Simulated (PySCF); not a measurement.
Gas-phase reaction: 3 SiF2(OH)2 = SiH4 + 2 SiF3OH + 2 O2

Energies from PySCF (xtb for GFN2), thermal terms from the rigid-rotor harmonic-oscillator model, ideal gas at 1 bar. † marks an energy on the PBE0/def2-TZVP geometry and frequencies; other levels use their own. MP2 and CCSD(T) freeze the core. 6-31G* has spherical d functions here. Open shells (unrestricted): O2 (multiplicity 3); the rest are closed-shell singlets. GFN2 has no spin-polarisation term. B3LYP is the form with VWN-RPA correlation. SiF2(OH)2, SiF3OH: computed as isolated molecules; such fragments, hydroxides, amides, oligomers or adducts are transient or little studied in the gas. MP2 isn't extrapolated to the basis-set limit. CCSD(T) isn't extrapolated to the basis-set limit.

```
level                ΔH°(298 K), kJ
-------------------  --------------
B3LYP/6-31G*                   1137
B3LYP/def2-TZVP†                ___
CCSD(T)/def2-SVP†               ___
CCSD(T)/def2-TZVPP†            1340
GFN2-xTB                       1699
HF/6-31G*                       ___
MP2/def2-TZVPP†                1407
PBE/def2-SVP                   1131
PBE0/def2-SVP†                 1188
ωB97M-V/def2-TZVP†              ___
```

Some entries are withheld; supply them.


- B3LYP/def2-TZVP†, ΔH°(298 K), kJ: 1256
- CCSD(T)/def2-SVP†, ΔH°(298 K), kJ: 1188
- HF/6-31G*, ΔH°(298 K), kJ: 1103
- ωB97M-V/def2-TZVP†, ΔH°(298 K), kJ: 1330
